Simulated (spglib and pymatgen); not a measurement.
## K₂NaLuCl₆: a form to analyse

```cif
data_Cl24K8Lu4Na4
_chemical_formula_sum 'K8 Na4 Lu4 Cl24'
_space_group_name_H-M_alt 'Fm-3m'
_space_group_IT_number 225
_space_group_name_Hall '-F 4 2 3'
_cell_length_a 10.61508
_cell_length_b 10.61508
_cell_length_c 10.61508
_cell_angle_alpha 90.000
_cell_angle_beta 90.000
_cell_angle_gamma 90.000
loop_
_atom_site_label
_atom_site_type_symbol
_atom_site_symmetry_multiplicity
_atom_site_Wyckoff_symbol
_atom_site_fract_x
_atom_site_fract_y
_atom_site_fract_z
_atom_site_occupancy
K1 K 8 c 0.25000 0.25000 0.25000 1
Na1 Na 4 b 0.50000 0.50000 0.50000 1
Lu1 Lu 4 a 0.00000 0.00000 0.00000 1
Cl1 Cl 24 e 0.00000 0.00000 0.24225 1
```

### Question
Compute the powder pattern for Cu Kα radiation (λ = 1.54184 Å).

### Answer
Simulated powder pattern, Cu Kα, λ = 1.54184 Å (kinematic, ideal powder, no thermal factors, no anomalous dispersion; the 30 strongest lines at most, above 1 %, up to 2θ = 90°):

```csv
2θ (°),d (Å),I/Imax (%),hkl
14.45,6.129,100,(111)
16.70,5.308,79,(200)
23.71,3.753,83,(220)
27.88,3.201,55,(311)
29.14,3.064,8.1,(222)
33.78,2.654,95,(400)
36.91,2.435,22,(331)
37.91,2.374,41,(420)
41.68,2.167,39,(422)
44.34,2.043,27,(511)+(333)
48.51,1.876,63,(440)
50.89,1.794,27,(531)
51.67,1.769,21,(442)+(600)
54.69,1.678,18,(620)
56.88,1.619,8.2,(533)
60.42,1.532,21,(444)
62.48,1.486,15,(551)+(711)
63.16,1.472,9.7,(640)
65.84,1.418,20,(642)
67.81,1.382,14,(731)+(553)
71.04,1.327,9.4,(800)
72.95,1.297,2.4,(733)
73.58,1.287,12,(644)+(820)
76.08,1.251,9.6,(822)+(660)
77.95,1.226,8.8,(751)+(555)
81.02,1.187,26,(840)
82.85,1.165,9.6,(753)+(911)
83.46,1.158,8.5,(842)
85.89,1.132,4.9,(664)
87.70,1.113,7.0,(931)
```

Structure: Materials Project mp-1111639, relaxed with DFT. Analysis: spglib and pymatgen, 0.01 Å.
